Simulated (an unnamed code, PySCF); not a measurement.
Potential energy curve for N₂, singlet.

- RKS-PBE = PySCF with restricted PBE/aug-cc-pVTZ
- UKS-PBE = unrestricted PBE/aug-cc-pVTZ run with PySCF
- UKS-B3LYP = PySCF 2.14.0 with unrestricted B3LYP/aug-cc-pVTZ
- MRCISD+Q = FIC MRCISD+Q on CASSCF(10,8)/aug-cc-pVTZ, frozen core (unnamed code)

Energies relative to the lowest point of each curve near equilibrium, in kcal/mol; the last columns give the difference from MRCISD+Q:

| R / Å | RKS-PBE | UKS-PBE | UKS-B3LYP | MRCISD+Q | RKS-PBE − MRCISD+Q | UKS-PBE − MRCISD+Q | UKS-B3LYP − MRCISD+Q |
|---|---|---|---|---|---|---|---|
| 0.88 | 144.5 | 144.5 | 135.5 | 146.4 | -1.9 | -1.9 | -10.9 |
| 0.93 | 76.0 | 76.0 | 69.0 | 77.2 | -1.2 | -1.2 | -8.1 |
| 0.98 | 33.7 | 33.7 | 28.9 | 34.4 | -0.8 | -0.8 | -5.5 |
| 1.03 | 10.4 | 10.4 | 7.7 | 10.8 | -0.4 | -0.4 | -3.1 |
| 1.07 | 1.9 | 1.9 | 0.8 | 2.1 | -0.2 | -0.2 | -1.3 |
| 1.09 | 0.2 | 0.2 | 0.0 | 0.3 | -0.1 | -0.1 | -0.3 |
| 1.11 | 0.0 | 0.0 | 0.6 | 0.0 | 0.0 | 0.0 | 0.6 |
| 1.15 | 3.1 | 3.1 | 5.4 | 2.9 | 0.3 | 0.3 | 2.5 |
| 1.20 | 12.2 | 12.2 | 16.4 | 11.5 | 0.7 | 0.7 | 4.9 |
| 1.28 | 34.2 | 34.2 | 41.4 | 32.6 | 1.6 | 1.6 | 8.9 |
| 1.36 | 60.9 | 60.9 | 71.1 | 57.8 | 3.1 | 3.1 | 13.3 |
| 1.46 | 96.1 | 96.1 | 108.8 | 90.2 | 5.9 | 5.9 | 18.6 |
| 1.64 | 156.0 | 152.5 | 157.9 | 141.4 | 14.6 | 11.1 | 16.5 |
| 1.78 | 196.3 | 181.8 | 183.2 | 170.9 | 25.3 | 10.9 | 12.3 |
| 1.95 | 237.2 | 205.8 | 203.3 | 194.1 | 43.0 | 11.7 | 9.2 |
| 2.20 | 283.0 | 225.8 | 218.0 | 209.5 | 73.5 | 16.3 | 8.5 |
| 2.41 | 310.8 | 233.9 | 223.2 | 213.9 | 96.9 | 20.0 | 9.3 |
| 2.68 | 336.2 | 238.7 | 226.2 | 216.0 | 120.2 | 22.7 | 10.2 |
| 2.97 | 354.2 | 240.9 | 227.7 | 216.9 | 137.3 | 24.0 | 10.8 |
| 3.22 | 364.5 | 241.8 | 228.3 | 217.2 | 147.2 | 24.5 | 11.0 |
| 3.82 | 377.8 | 242.5 | 228.8 | 217.6 | 160.2 | 24.9 | 11.2 |
| 4.41 | 383.2 | 242.7 | 228.9 | 217.7 | 165.4 | 25.0 | 11.2 |

RKS-PBE is furthest from MRCISD+Q at 4.41 (165.4 kcal/mol, above); its mean absolute difference over the points is 45.4 kcal/mol.

UKS-PBE is furthest from MRCISD+Q at 4.41 (25.0 kcal/mol, above); its mean absolute difference over the points is 9.4 kcal/mol.

UKS-B3LYP is furthest from MRCISD+Q at 1.46 (18.6 kcal/mol, above); its mean absolute difference over the points is 8.6 kcal/mol.

The restricted form behind RKS-PBE keeps the bonding electrons paired and can't separate into open-shell fragments. The unrestricted solution behind UKS-PBE changes between 1.64 and 1.78 Å and between 1.78 and 1.95 Å and between 1.95 and 2.20 Å, which can leave a kink. The unrestricted determinant behind UKS-PBE is spin-contaminated at 1.64 to 4.41 Å (<S²> up to 3.0, against 0.00 for a pure singlet). The unrestricted solution behind UKS-B3LYP changes between 1.46 and 1.64 Å and between 1.64 and 1.78 Å and between 1.78 and 1.95 Å and between 1.95 and 2.20 Å, which can leave a kink. The unrestricted determinant behind UKS-B3LYP is spin-contaminated at 1.46 to 4.41 Å (<S²> up to 3.0, against 0.00 for a pure singlet).
